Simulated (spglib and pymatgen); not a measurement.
**Ba(ZnGe)₂ structure problem**

```
Ba(ZnGe)2
1.0
   -2.27372     2.27372     5.25274
    2.27372    -2.27372     5.25274
    2.27372     2.27372    -5.25274
Ba Zn Ge
1 2 2
Direct
  0.00000   0.00000   0.00000
  0.75000   0.25000   0.50000
  0.25000   0.75000   0.50000
  0.37620   0.37620   0.00000
  0.62380   0.62380   0.00000
```

Task: Compute the reciprocal basis b1, b2, b3 (a_i·b_j = 2π δ_ij).

Result: rows in 1/Å:
```
0.0000  1.3817  0.5981
1.3817  0.0000  0.5981
1.3817  1.3817  0.0000
```

Zone volume 2.284 Å⁻³.

Task: How many irreducible k-points remain of a Γ-centred 7×7×7 mesh, with time reversal?

Result: 40 of 343.

Coordinates from mp-1206924 of the Materials Project (computed, not measured). Analysis: spglib and pymatgen, 0.01 Å.
